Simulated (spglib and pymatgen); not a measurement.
Space group Ia-3 (No. 206); a = b = c = 8.1275 Å, α = β = γ = 90.00°

```json
[
 {"atom": "Be", "site": "48e", "symmetry": "1", "x": "0.1044", "y": "0.3647", "z": "0.1309"},
 {"atom": "N", "site": "24d", "symmetry": "2..", "x": "0.0000", "y": "0.2500", "z": "0.2712"},
 {"atom": "N", "site": "8a", "symmetry": ".-3.", "x": "0.0000", "y": "0.0000", "z": "0.0000"}
]
```

Question: What layers does a cut along (001) meet, and what is the surface unit cell?

Answer: Surface mesh 8.128 Å × 8.128 Å, angle 90.0°, area 66.06 Å². The stacking repeats (up to a lateral shift) every 4.064 Å. Layers (atoms within 0.1 Å grouped), per mesh:

```json
[
 {"layer": "1", "height (Å)": "0.00", "atoms": "N8", "formal charge": "-24", "gap to next (Å)": "0.85"},
 {"layer": "2", "height (Å)": "0.85", "atoms": "Be4", "formal charge": "+8", "gap to next (Å)": "0.23"},
 {"layer": "3", "height (Å)": "1.08", "atoms": "Be8", "formal charge": "+16", "gap to next (Å)": "0.78"},
 {"layer": "4", "height (Å)": "1.86", "atoms": "N2", "formal charge": "-6", "gap to next (Å)": "0.17"},
 {"layer": "5", "height (Å)": "2.03", "atoms": "N4", "formal charge": "-12", "gap to next (Å)": "0.17"},
 {"layer": "6", "height (Å)": "2.20", "atoms": "N2", "formal charge": "-6", "gap to next (Å)": "0.78"},
 {"layer": "7", "height (Å)": "2.98", "atoms": "Be8", "formal charge": "+16", "gap to next (Å)": "0.23"},
 {"layer": "8", "height (Å)": "3.22", "atoms": "Be4", "formal charge": "+8", "gap to next (Å)": "0.85"}
]
```

With formal charges Be +2, N -3: every repeat unit of whole layers carries a dipole, Tasker type III (polar); the ideal cut needs charge compensation.

Structure: Materials Project mp-18337, relaxed with DFT. Worked out with spglib and pymatgen to 0.01 Å.
